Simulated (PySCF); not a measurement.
Gas-phase reaction: 2 Si₃O₃ + 3 SiH₂(NH₂)₂ → 3 c-Si₃H₆ + 6 NO

Energies from PySCF (xtb for GFN2), thermal terms from the rigid-rotor harmonic-oscillator model, ideal gas at 1 bar. † marks an energy on the PBE0/def2-TZVP geometry and frequencies; other levels use their own. MP2 and CCSD(T) freeze the core. 6-31G* has spherical d functions here. Open shells (unrestricted): NO (multiplicity 2); the rest are closed-shell singlets. GFN2 has no spin-polarisation term. Spin-orbit splitting is ignored; it lowers the true energy and changes the entropy of NO. B3LYP is the form with VWN-RPA correlation. Si₃O₃, SiH₂(NH₂)₂, c-Si₃H₆: computed as isolated molecules; such fragments, hydroxides, amides, oligomers or adducts are transient or little studied in the gas. MP2 isn't extrapolated to the basis-set limit. CCSD(T) isn't extrapolated to the basis-set limit.

```tsv
level	ΔH°(298 K), kJ
B3LYP/6-31G*	2873
B3LYP/def2-TZVP†	3146
BLYP/def2-TZVP†	3024
CCSD(T)/def2-TZVPP†	3196
GFN2-xTB	…
M06-2X/def2-TZVP†	…
MP2/def2-TZVPP†	3402
PBE/def2-TZVP†	…
PBE0/def2-TZVP	…
r2SCAN/def2-TZVP†	3075
```

### Question
Some entries are withheld; supply them.

### Answer

- GFN2-xTB, ΔH°(298 K), kJ: 4409
- M06-2X/def2-TZVP†, ΔH°(298 K), kJ: 3413
- PBE/def2-TZVP†, ΔH°(298 K), kJ: 2941
- PBE0/def2-TZVP, ΔH°(298 K), kJ: 3042
